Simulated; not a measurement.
**One base run on MgZrO3 (Pm-3m, 5 atoms in the cell) and variants with one or two settings moved**

Space group Pm-3m (No. 221); a = 3.9240 Å, b = 3.9240 Å, c = 3.9240 Å, α = 90.00°, β = 90.00°, γ = 90.00°

```tsv
atom	site	symmetry	x	y	z
Mg	1a	m-3m	0.0000	0.0000	0.0000
Zr	1b	m-3m	0.5000	0.5000	0.5000
O	3c	4/mm.m	0.0000	0.5000	0.5000
```

Base run A: PBEsol, default PAW files made with PBE, self-consistent single point.

Its settings: kpoints.mp_grid.grid = 9 9 9; hamiltonian.xc = pbesol; hamiltonian.pseudopotentials = {kind: paw} (the program's default PAW files); scf.occupations.method = gaussian; scf.occupations.width = 0.2 eV.

The starting cell was generated: these elements placed on a structure prototype, without a prior relaxation; it need not be a known phase or ordering of this composition. In the base run, with a pressure of about 24 GPa the cell is away from its equilibrium volume at this level. The program's pressure includes its estimate of the finite-basis (Pulay) stress.

ΔF is the free energy per atom less that of run A. A dash stands where there is no value to compare (another energy zero or no entropy term, no result, no spin, no clean gap, or a mesh too coarse for one). Total energies depend on the potentials, the functional and any Hubbard or dispersion term, so they are compared only between runs that share all of them.

Run A gave: pressure (GPa) 23.60; k-points 35; valence electrons 40.

Runs:
- B: crystal.symmetry.detect: default → false
- C: kpoints.mp_grid.grid: 9 9 9 → 8 8 8
- D: hamiltonian.dispersion: default → d4 [PBEsol-D4]
- E: 1 x 1 x 2 supercell, mesh divided and rounded up; kpoints.mp_grid.grid: 9 9 9 → 9 9 5
- F: hamiltonian.pseudopotentials: {kind: paw} (the program's default PAW files) → {kind: paw_fr}; magnetization.noncollinear: default → true; magnetization.spin_orbit: default → false
- G: scf.mixing.algorithm: default (the program chose MSR1) → msr1
- H: scf.mixing.preconditioner: default (the program chose Resta) → kerker; scf.mixing.q_tf: default → 0.2
- I: scf.eigensolver.kind: default (the program chose band_cg) → davidson

Q: What does run D change against A?

A: The pressure goes from 23.60 to 21.99 GPa.

```csv
run,ΔF (meV/atom),pressure (GPa),k-points,valence electrons
A,0.00,23.60,35,40
B,0.00,23.60,365,40
C,-0.02,23.60,35,40
D,–,21.99,35,40
E,-0.01,23.60,45,80
F,–,23.60,35,40
G,0.00,23.60,35,40
H,0.00,23.60,35,40
I,0.00,23.60,35,40
```

Keys are those of the program.
